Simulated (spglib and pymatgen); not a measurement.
**PtF₆ in Pnma**

Space group Pnma (No. 62); a = 9.0753 Å, b = 8.4228 Å, c = 4.8444 Å, α = β = γ = 90.00°

```json
[
 {"atom": "Pt", "site": "4c", "symmetry": ".m.", "x": "0.1261", "y": "0.2500", "z": "0.0867"},
 {"atom": "F", "site": "4c", "symmetry": ".m.", "x": "0.0069", "y": "0.2500", "z": "0.7707"},
 {"atom": "F", "site": "4c", "symmetry": ".m.", "x": "0.2452", "y": "0.2500", "z": "0.4033"},
 {"atom": "F", "site": "8d", "symmetry": "1", "x": "0.0072", "y": "0.0922", "z": "0.2427"},
 {"atom": "F", "site": "8d", "symmetry": "1", "x": "0.2458", "y": "0.0927", "z": "0.9323"}
]
```

Q: List all atoms of the conventional cell.

A: 28 atoms, in fractional coordinates:

```
atom       x       y       z
----  ------  ------  ------
Pt    0.1261  0.2500  0.0867
Pt    0.3739  0.7500  0.5867
Pt    0.6261  0.2500  0.4133
Pt    0.8739  0.7500  0.9133
F     0.0069  0.2500  0.7707
F     0.4931  0.7500  0.2707
F     0.5069  0.2500  0.7293
F     0.9931  0.7500  0.2293
F     0.2452  0.2500  0.4033
F     0.2548  0.7500  0.9033
F     0.7452  0.2500  0.0967
F     0.7548  0.7500  0.5967
F     0.0072  0.0922  0.2427
F     0.0072  0.4078  0.2427
F     0.4928  0.5922  0.7427
F     0.4928  0.9078  0.7427
F     0.5072  0.0922  0.2573
F     0.5072  0.4078  0.2573
F     0.9928  0.5922  0.7573
F     0.9928  0.9078  0.7573
F     0.2458  0.0927  0.9323
F     0.2458  0.4073  0.9323
F     0.2542  0.5927  0.4323
F     0.2542  0.9073  0.4323
F     0.7458  0.0927  0.5677
F     0.7458  0.4073  0.5677
F     0.7542  0.5927  0.0677
F     0.7542  0.9073  0.0677
```

Structure: Materials Project mp-505319, relaxed with DFT. Worked out with spglib and pymatgen to 0.01 Å.
